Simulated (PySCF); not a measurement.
Gas-phase reaction: 2 GeCl2 + C2Cl4 ⇌ 2 GeCl3 + 2 CCl

Method: PySCF energies plus ideal-gas RRHO corrections (1 bar). † marks an energy on the PBE0/def2-TZVP geometry and frequencies; other levels use their own. 6-31G* has spherical d functions here. Open shells (unrestricted): GeCl3 (multiplicity 2), CCl (multiplicity 2); the rest are closed-shell singlets. Spin-orbit splitting is ignored; it lowers the true energy and changes the entropy of CCl. Ge: all electrons, no relativistic terms. GeCl3: computed as isolated molecules; such fragments, hydroxides, amides, oligomers or adducts are transient or little studied in the gas.

| level | ΔH°(298 K), kJ |
|---|---|
| HF/6-31G* | [?] |
| PBE/def2-SVP | 768 |
| PBE0/def2-QZVP† | 721 |
| PBE0/def2-TZVP | [?] |
| r2SCAN/def2-TZVP† | [?] |
| LDA/def2-TZVP† | 877 |
| ωB97X-V/def2-TZVP† | 713 |

Question: Some entries are withheld; supply them.

Answer: 
- HF/6-31G*, ΔH°(298 K), kJ: 481
- PBE0/def2-TZVP, ΔH°(298 K), kJ: 719
- r2SCAN/def2-TZVP†, ΔH°(298 K), kJ: 685
